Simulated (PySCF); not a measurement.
Gas-phase reaction: SiN + 5 NH3 = H3SiNH2 + 5 NH2

Energies from PySCF, thermal terms from the rigid-rotor harmonic-oscillator model, ideal gas at 1 bar. † marks an energy on the PBE0/def2-TZVP geometry and frequencies. Open shells (unrestricted): SiN (multiplicity 2), NH2 (multiplicity 2); the rest are closed-shell singlets. H3SiNH2: computed as isolated molecules; such fragments, hydroxides, amides, oligomers or adducts are transient or little studied in the gas.

```
level               ΔH°(298 K), kJ
------------------  --------------
M06-2X/def2-TZVP†                …
PBE/def2-TZVP†                 639
PBE0/def2-QZVP†                  …
PBE0/def2-SVP†                   …
LDA/def2-TZVP†                 795
ωB97M-V/def2-TZVP†             601
ωB97X-V/def2-TZVP†             561
```

What belongs in the gaps?


- M06-2X/def2-TZVP†, ΔH°(298 K), kJ: 610
- PBE0/def2-QZVP†, ΔH°(298 K), kJ: 573
- PBE0/def2-SVP†, ΔH°(298 K), kJ: 550
